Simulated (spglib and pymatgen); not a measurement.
```
ErCo3B2
1.0
    4.95175     0.00000     0.00000
   -2.47587     4.28834     0.00000
    0.00000     0.00000     2.96785
Er Co B
1 3 2
Direct
  0.00000   0.00000   0.00000
  0.50000   0.00000   0.50000
  0.50000   0.50000   0.50000
  0.00000   0.50000   0.50000
  0.33333   0.66667   0.00000
  0.66667   0.33333   0.00000
```

Q: Compute the reciprocal basis b1, b2, b3 (a_i·b_j = 2π δ_ij).

A: rows in 1/Å:
```
1.2689  0.7326  0.0000
0.0000  1.4652  0.0000
0.0000  0.0000  2.1171
```

Zone volume 3.936 Å⁻³.

Q: How many irreducible k-points remain of a Γ-centred 6×6×8 mesh, with time reversal?

A: 35 of 288.

Q: Which high-symmetry points and path would a band plot use?

A: This is not unique; one that fits is the path of Hinuma et al. (seekpath, lattice type hP2): Γ–M, M–K, K–Γ, Γ–A, A–L, L–H, H–A, L–M, H–K.

```json
[
 {"point": "Γ", "k1": "0.0000", "k2": "0.0000", "k3": "0.0000"},
 {"point": "M", "k1": "0.5000", "k2": "0.0000", "k3": "0.0000"},
 {"point": "K", "k1": "0.3333", "k2": "0.3333", "k3": "0.0000"},
 {"point": "A", "k1": "0.0000", "k2": "0.0000", "k3": "0.5000"},
 {"point": "L", "k1": "0.5000", "k2": "0.0000", "k3": "0.5000"},
 {"point": "H", "k1": "0.3333", "k2": "0.3333", "k3": "0.5000"}
]
```

Structure: Materials Project mp-5353, relaxed with DFT. (spglib and pymatgen; tolerance 0.01 Å.)
